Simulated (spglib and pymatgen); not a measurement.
La3(AgSn)4 structure problem

Space group Immm (No. 71); a = 4.7781 Å, b = 7.5038 Å, c = 15.8266 Å, α = 90.00°, β = 90.00°, γ = 90.00°

| atom | site | symmetry | x | y | z |
|---|---|---|---|---|---|
| La | 4j | mm2 | 0.0000 | 0.5000 | 0.1309 |
| La | 2a | mmm | 0.0000 | 0.0000 | 0.0000 |
| Ag | 8l | m.. | 0.0000 | 0.3084 | 0.3310 |
| Sn | 4i | mm2 | 0.0000 | 0.0000 | 0.2162 |
| Sn | 4h | m2m | 0.0000 | 0.1920 | 0.5000 |

**Question.** Compute the powder pattern for Cu Kα radiation (λ = 1.54184 Å).

**Answer.** Simulated powder pattern, Cu Kα, λ = 1.54184 Å (kinematic, ideal powder, no thermal factors, no anomalous dispersion; the 30 strongest lines at most, above 1 %, up to 2θ = 90°):

| 2θ (°) | d (Å) | I/Imax (%) | hkl |
|---|---|---|---|
| 30.65 | 2.916 | 25 | (015) |
| 30.82 | 2.901 | 100 | (121) |
| 31.69 | 2.823 | 94 | (114) |
| 33.97 | 2.639 | 7.0 | (105) |
| 33.99 | 2.638 | 25 | (006) |
| 34.84 | 2.575 | 20 | (123) |
| 37.65 | 2.389 | 51 | (200) |
| 39.89 | 2.260 | 33 | (033) |
| 41.85 | 2.158 | 27 | (125) |
| 41.86 | 2.158 | 6.4 | (026) |
| 42.36 | 2.134 | 20 | (132) |
| 46.26 | 1.962 | 7.4 | (035) |
| 48.53 | 1.876 | 7.1 | (040) |
| 49.31 | 1.848 | 13 | (215) |
| 50.88 | 1.795 | 9.4 | (127) |
| 51.62 | 1.771 | 15 | (206) |
| 55.70 | 1.650 | 8.4 | (109) |
| 56.01 | 1.642 | 23 | (233) |
| 61.11 | 1.516 | 6.4 | (235) |
| 62.98 | 1.476 | 9.0 | (138) |
| 63.00 | 1.475 | 6.4 | (240) |
| 63.11 | 1.473 | 6.2 | (1 1 10) |
| 63.75 | 1.460 | 12 | (321) |
| 64.25 | 1.450 | 12 | (314) |
| 64.81 | 1.439 | 8.1 | (039) |
| 68.05 | 1.378 | 6.4 | (1 0 11) |
| 69.86 | 1.346 | 18 | (154) |
| 77.45 | 1.232 | 9.6 | (239) |
| 88.18 | 1.108 | 5.5 | (260) |
| 88.63 | 1.104 | 6.5 | (2 2 12) |

Structure: Materials Project mp-1205490, relaxed with DFT. Worked out with spglib and pymatgen to 0.01 Å.
